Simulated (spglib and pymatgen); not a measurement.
## TbCoSi in Pnma

Space group Pnma (No. 62); a = 6.9758 Å, b = 4.1720 Å, c = 6.5839 Å, α = β = γ = 90.00°

```tsv
atom	site	symmetry	x	y	z
Tb	4c	.m.	0.0233	0.2500	0.8213
Co	4c	.m.	0.3648	0.2500	0.0675
Si	4c	.m.	0.1907	0.2500	0.3865
```

Task: Decompose the zone-centre vibrations into irreducible representations and say which are IR or Raman active.

Result: Point group mmm, 12 atoms in the primitive cell, 36 modes. Γ = 6Ag + 3B1g + 6B2g + 3B3g + 3Au + 6B1u + 3B2u + 6B3u. Acoustic: B1u + B2u + B3u. IR active: 5B1u + 2B2u + 5B3u. Raman active: 6Ag + 3B1g + 6B2g + 3B3g. Silent: 3Au. (Labels as in phonopy's character tables, standard setting.)

Task: Can this crystal be polar, piezoelectric or chiral, and how many independent tensor components has it?

Result: 
```
Quantity                                                                                Value
------------------------  -------------------------------------------------------------------
Point group                                                                               mmm
Centre of inversion                                                                       yes
Chiral (Sohncke) group                                                                     no
Spontaneous polarisation                                                            forbidden
Dielectric tensor                                       3 independent; non-zero ε11, ε22, ε33
Piezoelectric tensor                                                                 all zero
Elastic tensor            9 independent; non-zero C11, C12, C13, C22, C23, C33, C44, C55, C66
```

(Cartesian frame: a along x, b in the xy plane; Voigt indices.)

Structure: Materials Project mp-22206, relaxed with DFT. (spglib and pymatgen; tolerance 0.01 Å.)
